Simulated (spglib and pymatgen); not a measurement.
Space group P4₂/mmc (No. 131); a = 3.6238 Å, b = 3.6238 Å, c = 6.8732 Å, α = 90.00°, β = 90.00°, γ = 90.00°

| atom | site | symmetry | x | y | z |
|---|---|---|---|---|---|
| Dy | 2e | -4m2 | 0.0000 | 0.0000 | 0.2500 |
| Co | 2b | mmm. | 0.5000 | 0.5000 | 0.5000 |
| C | 2c | mmm. | 0.0000 | 0.5000 | 0.0000 |

In the conventional cell, repeated periodically, the Dy atom at (0.0000, 0.0000, 0.2500) of the first cell is replaced by Sc; no atom relaxes.

**Question.** Which space group has the crystal after this change?

**Answer.** Tetragonal, point group -42m (order 8, from 16), Pearson symbol tP6. (No energy is implied.) Sites in one of the equivalent settings:

Space group P-4m2 (No. 115); a = 3.6238 Å, b = 3.6238 Å, c = 6.8732 Å, α = 90.00°, β = 90.00°, γ = 90.00°

| atom | site | symmetry | x | y | z |
|---|---|---|---|---|---|
| Dy | 1d | -4m2 | 0.0000 | 0.0000 | 0.5000 |
| Sc | 1a | -4m2 | 0.0000 | 0.0000 | 0.0000 |
| Co | 2f | 2mm. | 0.5000 | 0.5000 | 0.2500 |
| C | 2g | 2mm. | 0.5000 | 0.0000 | 0.2500 |

Coordinates from mp-20350 of the Materials Project (computed, not measured). (spglib and pymatgen; tolerance 0.01 Å.)
